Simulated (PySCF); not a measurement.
Gas-phase reaction: 2 SiF3 + 2 O = Si2O2 + 3 F2

Energies from PySCF, thermal terms from the rigid-rotor harmonic-oscillator model, ideal gas at 1 bar. † marks an energy on the PBE0/def2-TZVP geometry and frequencies; other levels use their own. 6-31G* has spherical d functions here. Open shells (unrestricted): SiF3 (multiplicity 2), O (multiplicity 3); the rest are closed-shell singlets. Spin-orbit splitting is ignored; it lowers the true energy and changes the entropy of O. B3LYP is the form with VWN-RPA correlation. Si2O2: computed as isolated molecules; such fragments, hydroxides, amides, oligomers or adducts are transient or little studied in the gas.

ωB97M-V/def2-TZVP† gives ΔH°(298 K) = 1026 kJ.

### Question
What do PBE0/def2-TZVP, PBE0/def2-SVP†, B3LYP/6-31G* give?

### Answer
PBE0/def2-TZVP: 1084 kJ; PBE0/def2-SVP†: 1012 kJ; B3LYP/6-31G*: 1000 kJ. For scale, ΔH°(298 K) is 1026 kJ at this level, 1055 kJ at ωB97X-V/def2-TZVP†, and runs from -54 to 1758 kJ over the 20 levels computed.
